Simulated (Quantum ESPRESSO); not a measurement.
Electric field gradients in CdTe

```
CdTe
1.0
    2.36054    -4.03615     0.00000
    2.36054     4.03615     0.00000
    0.00000     0.00000     7.63690
Cd Te
2 2
Direct
  0.84847   0.15153   0.99983
  0.15153   0.84847   0.49983
  0.18219   0.81781   0.87517
  0.81781   0.18219   0.37517
```
The geometry is a computed Materials Project entry, not a measured one. It is CdTe in Cmc2₁; whether this form has been observed was not checked. Stability against distortions was not tested.

Principal values are ordered |Vxx| ≤ |Vyy| ≤ |Vzz|, η = (Vxx − Vyy)/Vzz, and C_Q = eQVzz/h is given by its size. Cores are frozen. Cd, Te had no test against all-electron runs. Spin–orbit coupling is left out, a limit on Te. The structure is static (0 K, no zero-point motion).

### Question
What do the calculations give at each independent site (field gradients by PBE PAW (JTH datasets; density from pw.x of a modified build of Quantum ESPRESSO, gradients reconstructed from it by a script), 20 Ha, k-mesh 6×6×3 through Γ)?

### Answer
| site | site symmetry | Vzz (a.u.) | η_Q | ∣C_Q∣ (MHz) |
|---|---|---|---|---|
| Cd (atoms 1, 2) | m | -0.165 | 0.50 | – |
| Te (atoms 3, 4) | m | 0.161 | 0.01 | – |
